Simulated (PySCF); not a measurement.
Gas-phase reaction: 2 Al(CH₃)₂Cl + 2 CH₄ = Al₂H₆ + 2 CH₃Cl + 2 C₂H₄

Computed with PySCF and rigid-rotor harmonic-oscillator thermochemistry at 1 bar. † marks an energy on the PBE0/def2-TZVP geometry and frequencies; other levels use their own. MP2 freezes the core. All species are closed-shell singlets. B3LYP is the form with VWN-RPA correlation. Methyl groups turn as free rotors in Al(CH₃)₂Cl. Al(CH₃)₂Cl, Al₂H₆: computed as isolated molecules; such fragments, hydroxides, amides, oligomers or adducts are transient or little studied in the gas. MP2 isn't extrapolated to the basis-set limit; its ΔH°(298 K) is 733.3 kJ in def2-SVP and 742.8 kJ in def2-TZVPP. The harmonic model lacks anharmonicity and excited electronic states, which grow with temperature; levels with a mode under 35 cm⁻¹ are left out.

```json
[
 {"level": "B3LYP/def2-TZVP†", "ΔE electronic, kJ": "718", "ΔH°(298 K), kJ": "682", "ΔS°(298 K), J/K": "118", "ΔG°(600 K), kJ": "612"},
 {"level": "BLYP/def2-TZVP†", "ΔE electronic, kJ": "692", "ΔH°(298 K), kJ": "656", "ΔS°(298 K), J/K": "118", "ΔG°(600 K), kJ": "587"},
 {"level": "HF/def2-TZVP†", "ΔE electronic, kJ": "699", "ΔH°(298 K), kJ": "664", "ΔS°(298 K), J/K": "118", "ΔG°(600 K), kJ": "594"},
 {"level": "M06-2X/def2-TZVP†", "ΔE electronic, kJ": "774", "ΔH°(298 K), kJ": "738", "ΔS°(298 K), J/K": "118", "ΔG°(600 K), kJ": "668"},
 {"level": "MP2/def2-SVP†", "ΔE electronic, kJ": "769", "ΔH°(298 K), kJ": "733", "ΔS°(298 K), J/K": "118", "ΔG°(600 K), kJ": "663"},
 {"level": "MP2/def2-TZVPP†", "ΔE electronic, kJ": "779", "ΔH°(298 K), kJ": "743", "ΔS°(298 K), J/K": "118", "ΔG°(600 K), kJ": "673"},
 {"level": "PBE0/def2-SVP†", "ΔE electronic, kJ": "771", "ΔH°(298 K), kJ": "735", "ΔS°(298 K), J/K": "118", "ΔG°(600 K), kJ": "666"},
 {"level": "PBE0/def2-TZVP", "ΔE electronic, kJ": "752", "ΔH°(298 K), kJ": "717", "ΔS°(298 K), J/K": "118", "ΔG°(600 K), kJ": "647"},
 {"level": "LDA/def2-TZVP†", "ΔE electronic, kJ": "769", "ΔH°(298 K), kJ": "733", "ΔS°(298 K), J/K": "118", "ΔG°(600 K), kJ": "664"}
]
```
ΔH° is lowest at BLYP/def2-TZVP† and highest at MP2/def2-TZVPP†. No reference value is set beside these.
